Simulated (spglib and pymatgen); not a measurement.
## KAlP4H4O14 in P-1

Space group P-1 (No. 2); a = 4.956 Å, b = 7.558 Å, c = 7.870 Å, α = 81.68°, β = 83.66°, γ = 73.92°

```json
[
 {"atom": "K", "site": "1a", "symmetry": "-1", "x": "0.0000", "y": "0.0000", "z": "0.0000"},
 {"atom": "Al", "site": "1c", "symmetry": "-1", "x": "0.0000", "y": "0.5000", "z": "0.0000"},
 {"atom": "H", "site": "2i", "symmetry": "1", "x": "0.1276", "y": "0.7823", "z": "0.4107"},
 {"atom": "H", "site": "2i", "symmetry": "1", "x": "0.6862", "y": "0.0020", "z": "0.3785"},
 {"atom": "P", "site": "2i", "symmetry": "1", "x": "0.4194", "y": "0.6047", "z": "0.2251"},
 {"atom": "P", "site": "2i", "symmetry": "1", "x": "0.3131", "y": "0.2363", "z": "0.3160"},
 {"atom": "O", "site": "2i", "symmetry": "1", "x": "0.1658", "y": "0.1647", "z": "0.4781"},
 {"atom": "O", "site": "2i", "symmetry": "1", "x": "0.1617", "y": "0.2800", "z": "0.1512"},
 {"atom": "O", "site": "2i", "symmetry": "1", "x": "0.2398", "y": "0.6281", "z": "0.0739"},
 {"atom": "O", "site": "2i", "symmetry": "1", "x": "0.3790", "y": "0.4260", "z": "0.3539"},
 {"atom": "O", "site": "2i", "symmetry": "1", "x": "0.7275", "y": "0.5884", "z": "0.1780"},
 {"atom": "O", "site": "2i", "symmetry": "1", "x": "0.3075", "y": "0.7727", "z": "0.3320"},
 {"atom": "O", "site": "2i", "symmetry": "1", "x": "0.6098", "y": "0.0975", "z": "0.2783"}
]
```

Q: Generate every atomic position in the conventional cell.

A: 24 atoms, in fractional coordinates:

```
atom       x       y       z
----  ------  ------  ------
K     0.0000  0.0000  0.0000
Al    0.0000  0.5000  0.0000
H     0.1276  0.7823  0.4107
H     0.8724  0.2177  0.5893
H     0.3138  0.9980  0.6215
H     0.6862  0.0020  0.3785
P     0.4194  0.6047  0.2251
P     0.5806  0.3953  0.7749
P     0.3131  0.2363  0.3160
P     0.6869  0.7637  0.6840
O     0.1658  0.1647  0.4781
O     0.8342  0.8353  0.5219
O     0.1617  0.2800  0.1512
O     0.8383  0.7200  0.8488
O     0.2398  0.6281  0.0739
O     0.7602  0.3719  0.9261
O     0.3790  0.4260  0.3539
O     0.6210  0.5740  0.6461
O     0.2725  0.4116  0.8220
O     0.7275  0.5884  0.1780
O     0.3075  0.7727  0.3320
O     0.6925  0.2273  0.6680
O     0.3902  0.9025  0.7217
O     0.6098  0.0975  0.2783
```

Structure: Materials Project mp-722684, relaxed with DFT. By spglib and pymatgen, symprec 0.01 Å.
